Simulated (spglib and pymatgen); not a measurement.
The cell below is in an arbitrary setting: basis, origin, orientation and order of atoms are not standard.

```
CELL_PARAMETERS angstrom
      0.00000     0.00000     5.98678
      0.00000   -24.96415    -5.98678
      2.99540   -12.48208     0.00000
ATOMIC_POSITIONS crystal
  Ge 0.66236 0.75488 0.20355
  Ge 0.37378 0.67950 0.62983
  Ge 0.03372 0.62624 0.20355
  Ge 0.89590 0.70162 0.77727
  Ge 0.65641 0.24893 0.20355
  Ge 0.80006 0.10578 0.77727
  Ge 0.22646 0.10578 0.77727
  Ge 0.03967 0.13219 0.20355
  Ge 0.32230 0.70162 0.77727
  Ge 0.89602 0.27534 0.62983
  Ge 0.80018 0.67950 0.62983
  Ge 0.46962 0.27534 0.62983
  La 0.20402 0.29654 0.20355
  La 0.20433 0.79685 0.20355
  La 0.49175 0.58427 0.20355
  La 0.49206 0.08458 0.20355
  Zn 0.60827 0.45079 0.68309
  Zn 0.08781 0.93033 0.72401
  Zn 0.75940 0.35192 0.20355
  Zn 0.10827 0.45079 0.68309
  Zn 0.93668 0.02920 0.20355
  Zn 0.58781 0.93033 0.72401
```

Q: Find the space group, the conventional cell and the occupied Wyckoff positions.

A: Orthorhombic, point group mmm, Pearson symbol oS44; the primitive cell holds 22 atoms. Sites, in one of the equivalent choices of origin:

Space group Cmcm (No. 63); a = 5.9908 Å, b = 24.9642 Å, c = 5.9868 Å, α = β = γ = 90.00°

```json
[
 {"atom": "La", "site": "4c", "symmetry": "m2m", "x": "0.0000", "y": "0.1063", "z": "0.7500"},
 {"atom": "La", "site": "4c", "symmetry": "m2m", "x": "0.0000", "y": "0.6060", "z": "0.2500"},
 {"atom": "Zn", "site": "8e", "symmetry": "2..", "x": "0.2398", "y": "0.0000", "z": "0.0000"},
 {"atom": "Zn", "site": "4c", "symmetry": "m2m", "x": "0.0000", "y": "0.3386", "z": "0.2500"},
 {"atom": "Ge", "site": "16h", "symmetry": "1", "x": "0.2131", "y": "0.2021", "z": "0.0368"},
 {"atom": "Ge", "site": "4c", "symmetry": "m2m", "x": "0.0000", "y": "0.0643", "z": "0.2500"},
 {"atom": "Ge", "site": "4c", "symmetry": "m2m", "x": "0.0000", "y": "0.4416", "z": "0.2500"}
]
```

Structure: Materials Project mp-639526, relaxed with DFT. Worked out with spglib and pymatgen to 0.01 Å.
